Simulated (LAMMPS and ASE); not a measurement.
Interatomic potentials scored against PBE on 6 thermal frames of Ge (diamond structure), 64 atoms, from CHGNet MD at 1110 K and 0 GPa (started from the crystal; by its diffusion the run was liquid).

Reference: DFT, PBE, plane waves, the unnamed code's soft norm-conserving pseudopotentials, run with the unnamed code at one k-point, whose own sampling error enters the misses (most for metals); rms force 0.70 eV/Å, static pressure 1.4 GPa, which carries the basis error of a finite cutoff. Potentials ran in LAMMPS and ASE. The frames were drawn by CHGNet 0.3.0, which favours it. The MPtrj networks were trained on PBE and PBE+U, and their training set holds relaxations of crystals, many of these compositions among them. Potentials trained on another functional, or fitted to measurement, also carry the gap between that and the reference.

- SNAP Ge_Zuo_JPCA2020.snap: classical MD, LAMMPS pair style snap, file Ge_Zuo_JPCA2020.snap
- SevenNet-l3i5: SevenNet-l3i5, trained on MPtrj
- Ge.tersoff: classical MD, LAMMPS pair style tersoff, file Ge.tersoff
- CHGNet r2SCAN: CHGNet transfer-learned on r2SCAN data
- SiCGe.tersoff-Si(D)-Ge: classical MD, LAMMPS pair style tersoff, file SiCGe.tersoff (SiCGe.tersoff-Si(D)-Ge)
- fitted Lennard-Jones: Lennard-Jones 12-6 pair potential, with sigma and epsilon fitted to these very forces
- CHGNet 0.3.0: CHGNet 0.3.0, trained on MPtrj (PBE and PBE+U)
- SNAP Ge_Zuo_JPCA2020.quadratic.snap: classical MD, LAMMPS pair style snap, file Ge_Zuo_JPCA2020.quadratic.snap
- SevenNet-0: SevenNet-0, trained on MPtrj

Task: Which of these can stand in for the reference forces here, and which do worse than predicting no force at all?

Result: Best of all: SevenNet-0, 34 % of the rms force. Best of those that run as cheap classical or fitted potentials: fitted Lennard-Jones, 45 %. Within 20 %: none. Worse than zero force: Ge.tersoff, SiCGe.tersoff-Si(D)-Ge. All, as per cent of the rms force: SevenNet-0 34, SevenNet-l3i5 35, fitted Lennard-Jones 45, SNAP Ge_Zuo_JPCA2020.quadratic.snap 49, CHGNet 0.3.0 49, SNAP Ge_Zuo_JPCA2020.snap 60, CHGNet r2SCAN 82, SiCGe.tersoff-Si(D)-Ge 285, Ge.tersoff 349.

Caution: the potential Ge.tersoff is fitted to germanene, a single layer, and not to bulk or liquid Ge.
